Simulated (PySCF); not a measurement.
Gas-phase reaction: 3 SbF₅ + Sb₂ ⇌ 5 SbF₃

Energies from PySCF, thermal terms from the rigid-rotor harmonic-oscillator model, ideal gas at 1 bar. † marks an energy on the PBE0/def2-TZVP geometry and frequencies. All species are closed-shell singlets. Sb: scalar-relativistic def2 core potential, no spin-orbit coupling.

ωB97M-V/def2-TZVP† gives ΔH°(298 K) = -707 kJ.

What do PBE0/def2-SVP†, BLYP/def2-TZVP†, LDA/def2-TZVP† give?

PBE0/def2-SVP†: -662 kJ; BLYP/def2-TZVP†: -793 kJ; LDA/def2-TZVP†: -656 kJ. For scale, ΔH°(298 K) is -707 kJ at this level, -702 kJ at ωB97X-V/def2-TZVP†, and runs from -793 to -510 kJ over the 16 levels computed.
